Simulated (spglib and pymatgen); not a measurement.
Here is the system:

```yaml
crystal:
  lattice:
    - [9.97080, 0.00000, 0.00000]
    - [-3.64569, 11.49363, 0.00000]
    - [-1.61068, -3.68097, 12.24858]
  atoms:
    - { symbol: K, position: [0.85800, 0.57420, 0.96290] }
    - { symbol: K, position: [0.14200, 0.42580, 0.03710] }
    - { symbol: K, position: [0.30480, 0.89400, 0.77630] }
    - { symbol: K, position: [0.69520, 0.10600, 0.22370] }
    - { symbol: K, position: [0.63340, 0.16620, 0.53080] }
    - { symbol: K, position: [0.36660, 0.83380, 0.46920] }
    - { symbol: K, position: [0.63490, 0.67390, 0.56040] }
    - { symbol: K, position: [0.36510, 0.32610, 0.43960] }
    - { symbol: K, position: [0.20340, 0.55770, 0.57110] }
    - { symbol: K, position: [0.79660, 0.44230, 0.42890] }
    - { symbol: K, position: [0.05020, 0.70620, 0.26940] }
    - { symbol: K, position: [0.94980, 0.29380, 0.73060] }
    - { symbol: K, position: [0.20270, 0.07890, 0.57040] }
    - { symbol: K, position: [0.79730, 0.92110, 0.42960] }
    - { symbol: K, position: [0.87620, 0.09500, 0.98310] }
    - { symbol: K, position: [0.12380, 0.90500, 0.01690] }
    - { symbol: K, position: [0.58650, 0.22710, 0.86400] }
    - { symbol: K, position: [0.41350, 0.77290, 0.13600] }
    - { symbol: K, position: [0.39260, 0.24760, 0.14070] }
    - { symbol: K, position: [0.60740, 0.75240, 0.85930] }
    - { symbol: K, position: [0.34990, 0.41200, 0.79030] }
    - { symbol: K, position: [0.65010, 0.58800, 0.20970] }
    - { symbol: Cd, position: [0.94630, 0.95860, 0.71860] }
    - { symbol: Cd, position: [0.05370, 0.04140, 0.28140] }
    - { symbol: Cd, position: [0.94620, 0.62430, 0.71500] }
    - { symbol: Cd, position: [0.05380, 0.37570, 0.28500] }
    - { symbol: Sb, position: [0.00140, 0.76520, 0.55520] }
    - { symbol: Sb, position: [0.99860, 0.23480, 0.44480] }
    - { symbol: Sb, position: [0.66120, 0.45620, 0.69210] }
    - { symbol: Sb, position: [0.33880, 0.54380, 0.30790] }
    - { symbol: Sb, position: [0.66320, 0.97330, 0.69980] }
    - { symbol: Sb, position: [0.33680, 0.02670, 0.30020] }
    - { symbol: Sb, position: [0.19200, 0.14760, 0.86550] }
    - { symbol: Sb, position: [0.80800, 0.85240, 0.13450] }
    - { symbol: Sb, position: [0.18960, 0.63120, 0.86510] }
    - { symbol: Sb, position: [0.81040, 0.36880, 0.13490] }
```

Problem. Reduce this cell to its standard setting and name the space group.

Solution. Triclinic, point group -1, Pearson symbol aP36; the primitive cell holds 36 atoms. Sites, in one of the equivalent choices of origin:

Space group P-1 (No. 2); a = 9.971 Å, b = 12.058 Å, c = 12.891 Å, α = 103.56°, β = 97.18°, γ = 107.60°

```json
[
 {"atom": "K", "site": "2i", "symmetry": "1", "x": "0.1420", "y": "0.4258", "z": "0.0371"},
 {"atom": "K", "site": "2i", "symmetry": "1", "x": "0.6952", "y": "0.1060", "z": "0.2237"},
 {"atom": "K", "site": "2i", "symmetry": "1", "x": "0.6334", "y": "0.1662", "z": "0.5308"},
 {"atom": "K", "site": "2i", "symmetry": "1", "x": "0.3651", "y": "0.3261", "z": "0.4396"},
 {"atom": "K", "site": "2i", "symmetry": "1", "x": "0.2034", "y": "0.5577", "z": "0.5711"},
 {"atom": "K", "site": "2i", "symmetry": "1", "x": "0.0502", "y": "0.7062", "z": "0.2694"},
 {"atom": "K", "site": "2i", "symmetry": "1", "x": "0.2027", "y": "0.0789", "z": "0.5704"},
 {"atom": "K", "site": "2i", "symmetry": "1", "x": "0.1238", "y": "0.9050", "z": "0.0169"},
 {"atom": "K", "site": "2i", "symmetry": "1", "x": "0.4135", "y": "0.7729", "z": "0.1360"},
 {"atom": "K", "site": "2i", "symmetry": "1", "x": "0.3926", "y": "0.2476", "z": "0.1407"},
 {"atom": "K", "site": "2i", "symmetry": "1", "x": "0.6501", "y": "0.5880", "z": "0.2097"},
 {"atom": "Cd", "site": "2i", "symmetry": "1", "x": "0.0537", "y": "0.0414", "z": "0.2814"},
 {"atom": "Cd", "site": "2i", "symmetry": "1", "x": "0.0538", "y": "0.3757", "z": "0.2850"},
 {"atom": "Sb", "site": "2i", "symmetry": "1", "x": "0.0014", "y": "0.7652", "z": "0.5552"},
 {"atom": "Sb", "site": "2i", "symmetry": "1", "x": "0.3388", "y": "0.5438", "z": "0.3079"},
 {"atom": "Sb", "site": "2i", "symmetry": "1", "x": "0.3368", "y": "0.0267", "z": "0.3002"},
 {"atom": "Sb", "site": "2i", "symmetry": "1", "x": "0.1920", "y": "0.1476", "z": "0.8655"},
 {"atom": "Sb", "site": "2i", "symmetry": "1", "x": "0.8104", "y": "0.3688", "z": "0.1349"}
]
```

The structure is the DFT-relaxed one (GGA, GGA+U or r2SCAN) of Materials Project entry mp-1194660. (spglib and pymatgen; tolerance 0.01 Å.)
